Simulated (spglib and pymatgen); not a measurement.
```
CELL_PARAMETERS angstrom
     -2.63990     2.63990     4.03208
      2.63990    -2.63990     4.03208
      2.63990     2.63990    -4.03208
ATOMIC_POSITIONS crystal
  Mn 0.31286 0.18714 0.50000
  Mn 0.68714 0.81286 0.50000
  Mn 0.18714 0.68714 0.87428
  Mn 0.81286 0.31286 0.12572
  Mn 0.75000 0.75000 0.00000
  Mn 0.25000 0.25000 0.00000
  Ge 0.75000 0.25000 0.50000
  Ge 0.25000 0.75000 0.50000
  C  0.50000 0.50000 0.00000
  C  0.00000 0.00000 0.00000
```

Q: Give the reciprocal lattice vectors (with 2π) and the volume of the Brillouin zone.

A: rows in 1/Å:
```
0.0000  1.1900  0.7791
1.1900  0.0000  0.7791
1.1900  1.1900  0.0000
```

Zone volume 2.207 Å⁻³.

Q: Reduce the Γ-centred 12×12×12 Monkhorst–Pack mesh by symmetry and time reversal: how many points are left?

A: 163 of 1728.

Q: Give a standard band path and its points in this reciprocal basis.

A: This is not unique; one that fits is the path of Hinuma et al. (seekpath, lattice type tI2): Γ–X, X–P, P–N, N–Γ, Γ–M, M–S, S_0–Γ, X–R, G–M.

| point | k1 | k2 | k3 |
|---|---|---|---|
| Γ | 0.0000 | 0.0000 | 0.0000 |
| X | 0.0000 | 0.0000 | 0.5000 |
| P | 0.2500 | 0.2500 | 0.2500 |
| N | 0.0000 | 0.5000 | 0.0000 |
| M | 0.5000 | 0.5000 | -0.5000 |
| S | 0.3572 | 0.6428 | -0.3572 |
| S_0 | -0.3572 | 0.3572 | 0.3572 |
| R | -0.2143 | 0.2143 | 0.5000 |
| G | 0.5000 | 0.5000 | -0.2143 |

Coordinates from mp-22706 of the Materials Project (computed, not measured). Worked out with spglib and pymatgen to 0.01 Å.
